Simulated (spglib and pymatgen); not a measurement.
```yaml
crystal:
  lattice:
    - [2.47237, 1.42743, 8.07097]
    - [-2.47237, 1.42743, 8.07097]
    - [0.00000, -2.85485, 8.07097]
  atoms:
    - { symbol: Ce, position: [0.99989, 0.99989, 0.99989] }
    - { symbol: Y, position: [0.50001, 0.50001, 0.50001] }
    - { symbol: Mg, position: [0.12538, 0.12538, 0.12538] }
    - { symbol: Mg, position: [0.62465, 0.62465, 0.62465] }
    - { symbol: Ni, position: [0.05966, 0.56398, 0.56398] }
    - { symbol: Ni, position: [0.56398, 0.05966, 0.56398] }
    - { symbol: Ni, position: [0.56398, 0.56398, 0.05966] }
    - { symbol: Ni, position: [0.56057, 0.06390, 0.06390] }
    - { symbol: Ni, position: [0.06390, 0.56057, 0.06390] }
    - { symbol: Ni, position: [0.06390, 0.06390, 0.56057] }
    - { symbol: Ni, position: [0.81209, 0.81209, 0.81209] }
    - { symbol: Ni, position: [0.31201, 0.31201, 0.31201] }
```

**Question.** Convert this structure to an XYZ file.

**Answer.** 
```xyz
12
Lattice="2.4724 1.4274 8.0710 -2.4724 1.4274 8.0710 0.0000 -2.8549 8.0710" Properties=species:S:1:pos:R:3 pbc="T T T"
Ce     0.0000     0.0000    24.2103
Y      0.0000     0.0000    12.1066
Mg     0.0000     0.0000     3.0359
Mg     0.0000     0.0000    15.1245
Ni    -1.2469    -0.7199     9.5853
Ni     1.2469    -0.7199     9.5853
Ni     0.0000     1.4398     9.5853
Ni     1.2280     0.7090     5.5557
Ni    -1.2280     0.7090     5.5557
Ni     0.0000    -1.4179     5.5557
Ni     0.0000     0.0000    19.6631
Ni     0.0000     0.0000     7.5547
```

Structure: Materials Project mp-1226870, relaxed with DFT. Worked out with spglib and pymatgen to 0.01 Å.
